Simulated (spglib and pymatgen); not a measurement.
Space group Pnma (No. 62); a = 12.792 Å, b = 8.748 Å, c = 7.926 Å, α = 90.00°, β = 90.00°, γ = 90.00°

```csv
atom,site,symmetry,x,y,z
K,8d,1,0.1717,0.0027,0.5442
Eu,4c,.m.,0.0026,0.2500,0.0660
Cl,4c,.m.,0.2958,0.2500,0.3322
Cl,4c,.m.,0.1776,0.2500,0.8661
Cl,4c,.m.,0.0086,0.2500,0.4219
Cl,8d,1,0.0832,0.5385,0.1607
```

**Question.** List all atoms of the conventional cell.

**Answer.** 32 atoms, in fractional coordinates:

```csv
atom,x,y,z
K,0.1717,0.0027,0.5442
K,0.1717,0.4973,0.5442
K,0.3283,0.5027,0.0442
K,0.3283,0.9973,0.0442
K,0.6717,0.0027,0.9558
K,0.6717,0.4973,0.9558
K,0.8283,0.5027,0.4558
K,0.8283,0.9973,0.4558
Eu,0.0026,0.2500,0.0660
Eu,0.4974,0.7500,0.5660
Eu,0.5026,0.2500,0.4340
Eu,0.9974,0.7500,0.9340
Cl,0.2042,0.7500,0.8322
Cl,0.2958,0.2500,0.3322
Cl,0.7042,0.7500,0.6678
Cl,0.7958,0.2500,0.1678
Cl,0.1776,0.2500,0.8661
Cl,0.3224,0.7500,0.3661
Cl,0.6776,0.2500,0.6339
Cl,0.8224,0.7500,0.1339
Cl,0.0086,0.2500,0.4219
Cl,0.4914,0.7500,0.9219
Cl,0.5086,0.2500,0.0781
Cl,0.9914,0.7500,0.5781
Cl,0.0832,0.5385,0.1607
Cl,0.0832,0.9615,0.1607
Cl,0.4168,0.0385,0.6607
Cl,0.4168,0.4615,0.6607
Cl,0.5832,0.5385,0.3393
Cl,0.5832,0.9615,0.3393
Cl,0.9168,0.0385,0.8393
Cl,0.9168,0.4615,0.8393
```

Structure: Materials Project mp-1212510, relaxed with DFT. Analysis: spglib and pymatgen, 0.01 Å.
